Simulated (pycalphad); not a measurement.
All values are pycalphad results on the COST 507 light-alloy database (1999) (1 atm), not direct measurements. The data set is of 1999 and partly superseded. The system is extrapolated from its subsystems; higher-order compounds may be missing. Phase fractions are per mole of atoms. Diffusion is slow at the low end, where real alloys seldom reach equilibrium.

Task: Give the equilibrium state of Al-0.28Cu-0.53Zn (at.%) at 360 K.

Result: FCC_A1, fraction 0.992, with <0.01 Cu, 0.53 Zn at.%; ALCU_THETA, fraction 0.008, with 33.3 Cu, no Zn at.%.

Task: Give the equilibrium state of Al-0.28Cu-0.53Zn (at.%) at 920 K.

Result: 
```
T = 920.00 K, P = 101325 Pa, N = 1 mol of atoms
G = -37503 J/mol, H = 18724 J/mol, S = 61.12 J/(mol K)  (SER reference)
chemical potentials (J/mol): Al -37090, Cu -105015, Zn -79087
phase             fraction      x(Al)      x(Cu)      x(Zn)
FCC_A1              0.9022     0.9938     0.0015     0.0047
LIQUID              0.0978     0.9740     0.0150     0.0109
```

Database names, with the compositions (at.%) that they take in these runs: ALCU_THETA: Al 67 Cu 33. FCC_A1 is fcc. An entry "none" or "no" means that the model of the phase leaves that element out.
